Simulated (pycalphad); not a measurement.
CALPHAD calculation (pycalphad, COST 507 light-alloy database (1999)), 1 atm. The data set is of 1999 and partly superseded.

Molar enthalpy of Mg-18.52Zn-1.078Cu (wt.%) in equilibrium (SER reference):

```csv
T (K),H (kJ/mol),phases
1050,28.91,liquid
1010,27.51,liquid
970,26.10,liquid
930,24.69,liquid
890,23.27,liquid
870,22.58,liquid
850,21.47,liquid + hcp
810,17.41,liquid + hcp
770,14.88,hcp + liquid
730,12.93,hcp + liquid
690,11.28,hcp + liquid
650,9.33,hcp + liquid + LAVES_C36
630,7.65,hcp + MGZN
610,7.04,hcp + MGZN
570,5.85,hcp + MGZN
530,4.68,hcp + MGZN
490,3.53,hcp + MGZN
450,2.41,hcp + MGZN
410,1.31,hcp + MGZN
370,0.24,hcp + MGZN
```

Cooling from 870 K to 630 K, across the freezing range, releases 14.9 kJ/mol, or 539 J/g. The slope is 35 J/(mol K) in the liquid and 30 J/(mol K) just below the solidus, where it includes any heat of precipitation. Liquidus 854 K, solidus 632 K. Changes were sought between steps of 20 K, so a narrower field can be missed.

Database names, with the compositions (at.%) that they take in these runs: LAVES_C36: Zn 51-53 Mg 34 Cu 13-16; MGZN: Zn 48 Mg 48 Cu 3.
